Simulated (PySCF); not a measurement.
FSi, neutral, multiplicity 2. Atoms are numbered in the order given.

```xyz
2

Si     0.0000     0.0000    -0.6306
F      0.0000     0.0000     0.9810
```
Charge 0, spin multiplicity 2.

The structure is a stationary point at PBE0-D3(BJ)/def2-TZVPD.

The numbers are results of B3LYP/def2-TZVPD in PySCF, not measurements.

Mulliken values depend strongly on the basis, most of all with diffuse functions as here. ESP charges are fitted to the potential on shells at 1.4 to 2.0 van der Waals radii. Atomic charges (e):

```tsv
atom	Mulliken	ESP fit	meta-Löwdin	Mulliken spin
Si1	0.19	___	0.47	0.99
F2	-0.19	___	-0.47	0.01
```

Q: What belongs in the gaps? (Estimate from the structure and the level; the computed values follow.)

A: 
- Si1, ESP fit: 0.14
- F2, ESP fit: -0.14
